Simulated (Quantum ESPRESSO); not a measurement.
Quantum ESPRESSO run on MoSi2 (P1, 3 atoms in the cell): self-consistent single point.

Method: PBE, GBRV 1.5 ultrasoft (PBE) pseudopotentials (plane waves; Quantum ESPRESSO 7.5).

The change in words: lattice scaled by 0.98. Reference geometry:
```
CELL_PARAMETERS angstrom
     -1.60500     1.60500     3.92500
      1.60500    -1.60500     3.92500
      1.60500     1.60500    -3.92500
ATOMIC_POSITIONS crystal
  Si 0.65498 0.67219 0.00563
  Si 0.34358 0.34846 0.02831
  Mo 0.00144 0.97936 0.96605
```

Reference input (self-consistent single point, DFT, PBE, plane waves, GBRV 1.5 ultrasoft (PBE) pseudopotentials): ecutwfc = 40 Ry; ecutrho = 320 Ry; occupations = smearing; smearing = fd; degauss = 0.0073499 Ry; potentials = {Si: si_pbe_v1.uspp.F.UPF, Mo: mo_pbe_v1.uspp.F.UPF}; K_POINTS = automatic 5 5 7 0 0 0; conv_thr = 1e-11 Ry. This run's input differs from it in these lines:

```diff
@@ -25,5 +25,5 @@
 CELL_PARAMETERS {bohr}
-  -3.0330104300     3.0330104300     7.4171750392
-   3.0330104300    -3.0330104300     7.4171750392
-   3.0330104300     3.0330104300    -7.4171750392
+  -2.9723502214     2.9723502214     7.2688315384
+   2.9723502214    -2.9723502214     7.2688315384
+   2.9723502214     2.9723502214    -7.2688315384
 ATOMIC_POSITIONS {crystal}
```

Output (repeated stretches shortened):

```
     Self-consistent Calculation

     iteration #  1     ecut=    40.00 Ry     beta= 0.70

     Threshold (ethr) on eigenvalues was too large:
     Diagonalizing with lowered threshold

     total energy              =    -158.59407158 Ry
     estimated scf accuracy    <       0.07743211 Ry

     iteration #  2     ecut=    40.00 Ry     beta= 0.70

     total energy              =    -158.59200661 Ry
     estimated scf accuracy    <       0.11220203 Ry

     iteration #  3     ecut=    40.00 Ry     beta= 0.70

     total energy              =    -158.61781954 Ry
     estimated scf accuracy    <       0.00607176 Ry

   [... 5 blocks of this kind left out ...]

     iteration #  9     ecut=    40.00 Ry     beta= 0.70

     total energy              =    -158.61893248 Ry
     estimated scf accuracy    <          3.5E-10 Ry

     iteration # 10     ecut=    40.00 Ry     beta= 0.70
     End of self-consistent calculation

     Number of k-points >= 100: set verbosity='high' to print the bands.

     the Fermi energy is    17.0964 ev

!    total energy              =    -158.61893248 Ry
     estimated scf accuracy    <          3.5E-12 Ry
     smearing contrib. (-TS)   =      -0.00058731 Ry
     internal energy E=F+TS    =    -158.61834517 Ry

     convergence has been achieved in  10 iterations

     Forces acting on atoms (cartesian axes, Ry/au):

     atom    1 type  1   force =    -0.03561032    0.00746742    0.03825143
     atom    2 type  1   force =    -0.02787390   -0.01862252    0.01353010
     atom    3 type  2   force =     0.06348422    0.01115510   -0.05178153

     Total force =     0.104546     Total SCF correction =     0.000006

          total   stress  (Ry/bohr**3)                   (kbar)     P=      185.08
   0.00114237   0.00005103  -0.00009531          168.05        7.51      -14.02
   0.00005103   0.00123124   0.00002690            7.51      181.12        3.96
  -0.00009531   0.00002690   0.00140077          -14.02        3.96      206.06

   JOB DONE.
```

The run converged in 10 iterations. Against the reference run the free energy goes up by 52.7 meV/atom, the pressure goes from 3.44 to 18.51 GPa and the largest force goes from 1.697 to 2.126 eV/Å.

The starting cell has typed, rounded lattice constants, without a prior relaxation at this level. Its atoms were displaced at random from the sites of space group no. 139. For this run, on top of that: lattice scaled by 0.98. Spin polarisation is off. With a pressure of about 19 GPa the cell is away from its equilibrium volume at this level. Forces in this geometry exceed 1 eV/Å.

Cost on one core of a shared machine: roughly 80 s.
